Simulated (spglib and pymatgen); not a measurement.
**Cs₂MgFe(CN)₆: a form to analyse**

```yaml
crystal:
  lattice:
    - [0.00000, 5.23745, 5.23745]
    - [5.23745, 0.00000, 5.23745]
    - [5.23745, 5.23745, 0.00000]
  atoms:
    - { symbol: Cs, position: [0.25000, 0.25000, 0.25000] }
    - { symbol: Cs, position: [0.75000, 0.75000, 0.75000] }
    - { symbol: Mg, position: [0.50000, 0.50000, 0.50000] }
    - { symbol: Fe, position: [0.00000, 0.00000, 0.00000] }
    - { symbol: C, position: [0.82026, 0.17974, 0.82026] }
    - { symbol: C, position: [0.17974, 0.82026, 0.17974] }
    - { symbol: C, position: [0.82026, 0.17974, 0.17974] }
    - { symbol: C, position: [0.17974, 0.82026, 0.82026] }
    - { symbol: C, position: [0.82026, 0.82026, 0.17974] }
    - { symbol: C, position: [0.17974, 0.17974, 0.82026] }
    - { symbol: N, position: [0.70755, 0.70755, 0.29245] }
    - { symbol: N, position: [0.29245, 0.29245, 0.70755] }
    - { symbol: N, position: [0.29245, 0.70755, 0.70755] }
    - { symbol: N, position: [0.70755, 0.29245, 0.29245] }
    - { symbol: N, position: [0.70755, 0.29245, 0.70755] }
    - { symbol: N, position: [0.29245, 0.70755, 0.29245] }
```

**Question.** Compute the reciprocal basis b1, b2, b3 (a_i·b_j = 2π δ_ij).

**Answer.** rows in 1/Å:
```
-0.5998   0.5998   0.5998
 0.5998  -0.5998   0.5998
 0.5998   0.5998  -0.5998
```

Zone volume 0.8633 Å⁻³.

**Question.** How many irreducible k-points remain of a Γ-centred 7×7×7 mesh, with time reversal?

**Answer.** 20 of 343.

The structure is the DFT-relaxed one (GGA, GGA+U or r2SCAN) of Materials Project entry mp-7331. Worked out with spglib and pymatgen to 0.01 Å.
